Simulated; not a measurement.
A self-consistent single point of Os (P-3m1, 2 atoms in the cell) with the unnamed code.

Level of theory: PBE (plane waves, PAW; the unnamed code).

```
Os
1.0
    1.35817    -2.35243     0.00000
    1.35817     2.35243     0.00000
    0.00000     0.00000     4.29840
Os
2
Cartesian
  1.35817   0.78414   1.12460
  1.35817  -0.78414   3.22380
```

Reference input (self-consistent single point, DFT, PBE, plane waves, default PAW files): basis.ecutwfc = 420 eV; kpoints.mp_grid.grid = 14 14 8; hamiltonian.xc = pbe; hamiltonian.pseudopotentials = {kind: paw} (the program's default PAW files); scf.occupations.method = fermi_dirac; scf.occupations.width = 0.1 eV. This run's input differs from it in these lines:

Input for the unnamed code:
```diff
@@ -10,3 +10,3 @@
 basis:
-  ecutwfc: 420.0
+  ecutwfc: 735.0
 kpoints:
```

Log, with long lists cut:

```
SCF iter   1: F=—  HF=-22769.035619 eV  |F-HF|=—  |Δ(HF+E_count)|=         —  Δρ=9.39e-3  dr2=8.47e-3  ethr=1.77e-3  ⟨swp⟩=4.7  Hψ=13189  notcnv=0
all-band conjugate gradients solve this SCF's bands
preconditioner: auto → none
SCF iter   2: F=—  HF=-22769.038356 eV  |F-HF|=—  |Δ(HF+E_count)|=   2.74e-3  Δρ=5.49e-3  dr2=2.88e-3  ethr=2.65e-5  ⟨swp⟩=2.1  Hψ=5800  notcnv=0
SCF iter   3: F=—  HF=-22769.039663 eV  |F-HF|=—  |Δ(HF+E_count)|=   1.31e-3  Δρ=2.61e-4  dr2=1.18e-5  ethr=8.99e-6  ⟨swp⟩=2.0  Hψ=4726  notcnv=0
SCF iter   4: F=—  HF=-22769.039670 eV  |F-HF|=—  |Δ(HF+E_count)|=   7.94e-6  Δρ=9.96e-5  dr2=7.32e-6  ethr=3.70e-8  ⟨swp⟩=2.7  Hψ=6038  notcnv=0
SCF iter   5: F=—  HF=-22769.039669 eV  |F-HF|=—  |Δ(HF+E_count)|=   1.46e-6  Δρ=5.08e-5  dr2=1.73e-6  ethr=2.29e-8  ⟨swp⟩=2.0  Hψ=4810  notcnv=0
SCF iter   6: F=—  HF=-22769.039669 eV  |F-HF|=—  |Δ(HF+E_count)|=   3.90e-7  Δρ=1.35e-5  dr2=1.02e-7  ethr=5.39e-9  ⟨swp⟩=2.0  Hψ=4674  notcnv=0
SCF iter   7: F=-22769.039669 eV  HF=-22769.039669 eV  |F-HF|=1.38e-9  |Δ(HF+E_count)|=   2.10e-8  Δρ=2.12e-6  dr2=1.81e-9  ethr=3.13e-10  ⟨swp⟩=4.0  Hψ=10637  notcnv=0
SCF 1 converged in 7 iterations: F = -22769.039669 eV  dr2 = 1.81e-9
Free energy (F): -22769.039669 eV
Internal energy: -22768.996920 eV  (E = F + TS)
E sigma→0 (E₀):  -22769.018294 eV
Entropy (-TS):   -0.042748 eV (-21.374 meV/atom)
Fermi energy:    26.628376 eV
--- Forces (eV/Å), atoms counted from 1 ---
  atom   1  Os     0.00000000     0.00000000    -0.96577131
  atom   2  Os     0.00000000     0.00000000     0.96577131
--- Stress (GPa, compression-positive) ---
       17.621858       0.000000       0.000000
        0.000000      17.621858       0.000000
        0.000000       0.000000      17.727501
  P = ⅓ Tr σ = 17.6571 GPa (176.571 kbar)
  The stress holds the Pulay correction. Without it, at fixed plane waves, as pw.x and ABINIT print it: P = 17.6555 GPa
```

The run converged in 7 iterations. Against the reference run the free energy goes down by 3.0 meV/atom, the pressure moves little (17.72 to 17.66 GPa) and the largest force hardly changes (0.967 to 0.966 eV/Å).

The starting cell has typed, rounded lattice constants, without a prior relaxation at this level. Its lattice was rescaled by up to half a per cent. One atom was moved a little off its site on purpose. Spin polarisation is off. The unnamed code's pressure includes its estimate of the finite-basis (Pulay) stress.
